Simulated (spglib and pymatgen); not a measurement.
Simulated powder pattern, Cu Kα, λ = 1.54184 Å (kinematic, ideal powder, no thermal factors, no anomalous dispersion; the 14 strongest lines at most, above 1 %, up to 2θ = 90°):

| 2θ (°) | I/Imax (%) |
|---|---|
| 23.08 | 23 |
| 33.16 | 25 |
| 33.45 | 20 |
| 35.00 | 100 |
| 43.85 | 32 |
| 47.82 | 12 |
| 56.06 | 11 |
| 56.25 | 18 |
| 60.79 | 15 |
| 63.74 | 10 |
| 66.88 | 8.9 |
| 73.93 | 7.6 |
| 74.84 | 21 |
| 86.64 | 8.0 |

**Question.** To which candidate does the pattern belong?
A. DyZnSi, P-6m2 (No. 187), a = b = 4.0749 Å, c = 4.0499 Å, α = β = 90.00°, γ = 120.00°
B. Pr(SiAg)2, I4/mmm (No. 139), a = b = 4.2524 Å, c = 10.6804 Å, α = β = γ = 90.00°
C. Dy(SiOs)2, I4/mmm (No. 139), a = b = 4.1697 Å, c = 9.5792 Å, α = β = γ = 90.00°
D. Dy(SiAg)2, I4/mmm (No. 139), a = b = 4.1295 Å, c = 10.7158 Å, α = β = γ = 90.00°

**Answer.** D, Dy(SiAg)2, I4/mmm (No. 139), a = b = 4.1295 Å, c = 10.7158 Å, α = β = γ = 90.00°

Other candidates: Pr(SiAg)2, DFT-relaxed, Materials Project mp-31203; DyZnSi, DFT-relaxed, Materials Project mp-1225041; Dy(SiOs)2, DFT-relaxed, Materials Project mp-12088.

Coordinates from mp-1206850 of the Materials Project (computed, not measured). Analysis: spglib and pymatgen, 0.01 Å.
